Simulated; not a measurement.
How a calculation on Hf₃Si (Fm-3m, 4 atoms in the cell) responds to its settings

```yaml
crystal:
  lattice:
    - [0.00000, 3.78900, 3.78900]
    - [3.78900, 0.00000, 3.78900]
    - [3.78900, 3.78900, 0.00000]
  atoms:
    - { symbol: Si, position: [0.00000, 0.00000, 0.00000] }
    - { symbol: Hf, position: [0.50000, 0.50000, 0.50000] }
    - { symbol: Hf, position: [0.25000, 0.25000, 0.25000] }
    - { symbol: Hf, position: [0.75000, 0.75000, 0.75000] }
```

Base run A: LDA (PW92), self-consistent single point.

Its settings: basis.ecutwfc = 30.9 Ry; kpoints.mp_grid.grid = 8 8 8; hamiltonian.xc = lda; hamiltonian.pseudopotentials = {kind: paw} (the program's default PAW files); scf.occupations.method = cold; scf.occupations.width = 0.0073 Ry.

The starting cell was generated: these elements placed on a structure prototype, without a prior relaxation; it need not be a known phase or ordering of this composition. Its lattice was rescaled by a random factor within 2.5 % of one. In the base run, with a pressure of about -24 GPa the cell is away from its equilibrium volume at this level. The program's pressure includes its estimate of the finite-basis (Pulay) stress.

ΔF is the free energy per atom less that of run A. 

Runs:
- B: scf.mixing.preconditioner: default (the program chose Kerker) → none
- C: scf.mixing.preconditioner: default (the program chose Kerker) → kerker
- D: scf.mixing.preconditioner: default (the program chose Kerker) → kerker_dos
- E: scf.mixing.preconditioner: default (the program chose Kerker) → resta; scf.mixing.eps_inf: default → 3
- F: scf.mixing.preconditioner: default (the program chose Kerker) → ldos
- G: scf.mixing.preconditioner: default (the program chose Kerker) → local_kerker
- H: scf.mixing.preconditioner: default (the program chose Kerker) → kerker; scf.mixing.q_tf: default → 0.2
- I: scf.mixing.preconditioner: default (the program chose Kerker) → kerker; scf.mixing.q_tf: default → 0.5
- J: scf.mixing.preconditioner: default (the program chose Kerker) → kerker; scf.mixing.q_tf: default → 1.5

| run | ΔF (meV/atom) | pressure (GPa) | iterations |
|---|---|---|---|
| A | 0.00 | -23.55 | 8 |
| B | 0.00 | -23.55 | 9 |
| C | 0.00 | -23.55 | 8 |
| D | 0.00 | -23.55 | 10 |
| E | 0.00 | -23.55 | 8 |
| F | 0.00 | -23.55 | 8 |
| G | 0.00 | -23.55 | 8 |
| H | 0.00 | -23.55 | 8 |
| I | 0.00 | -23.55 | 8 |
| J | 0.00 | -23.55 | 7 |

Runs B, C, D, E, F, G, H, I, J gave the same state as A (within 1 meV/atom). The fewest iterations to that state were 7 (J); the most were 10.

Keys are those of the program.
